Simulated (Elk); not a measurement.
# Sensitivity of a calculation on InPd3 (Pm-3m, 4 atoms in the cell) to its settings

```xyz
4
Lattice="4.0049 0.0000 0.0000 0.0000 4.0049 0.0000 0.0000 0.0000 4.0049" Properties=species:S:1:pos:R:3 pbc="T T T"
In     0.0000     0.0000     0.0000
Pd     2.0025     2.0025     0.0000
Pd     0.0000     2.0025     2.0025
Pd     2.0025     0.0000     2.0025
```

Base run A: PBEsol, all-electron FP-LAPW, Elk's shipped species files, default APW+lo basis (Elk), self-consistent single point.

Its settings: xctype = 22; stype = 1; swidth = 0.00734986 Ha; ngridk = 5 5 5; rmtscf = 0.97; maxscl = 100.

The starting cell comes from a database of computed structures (which also holds hypothetical and non-ambient phases and stackings), without a prior relaxation at this level. Spin polarisation is off. Values depend on the basis (sphere radii, cutoffs, local orbitals), which need not be converged.

ΔE is the total energy (no entropy term) per atom less that of run A. A dash stands where there is no value to compare (another energy zero or no entropy term, no result, no spin, no clean gap, or a mesh too coarse for one). 

Runs:
- B: rgkmax: default → 9.26
- C: gmaxvr: default → 6.2 1/bohr
- D: symtype: default → 0
- E: epspot: default → 3.7e-08 Ha; epsengy: default → 3.7e-06 Ha
- F: lattice scaled by 1.03
- G: nempty: default → 7.75 per atom
- H: ngridk: 5 5 5 → 2 2 2
- I: stype: 1 → default; swidth: 0.00734986 Ha → 0.00367493 Ha
- J: isgkmax: default → -2
- K: lmaxapw: default → 14
- L: nempty: default → 8 per atom
- M: rgkmax: default → 8.5

```
run  ΔE (meV/atom)  k-points  basis size
---  -------------  --------  ----------
A             0.00        10         242
B           -311.0        10         442
C             0.62        10         242
D             0.19       125         242
E             0.04        10         242
F            100.8        10         249
G             0.00        10         242
H             72.4         4         242
I                –        10         242
J           -302.8        10         389
K              7.2        10         242
L             0.00        10         242
M           -291.4        10         360
```

Run F against A: The total energy goes up by 101 meV/atom.

Run J against A: The total energy falls by 303 meV/atom.

Run M against A: The total energy goes down by 291 meV/atom.
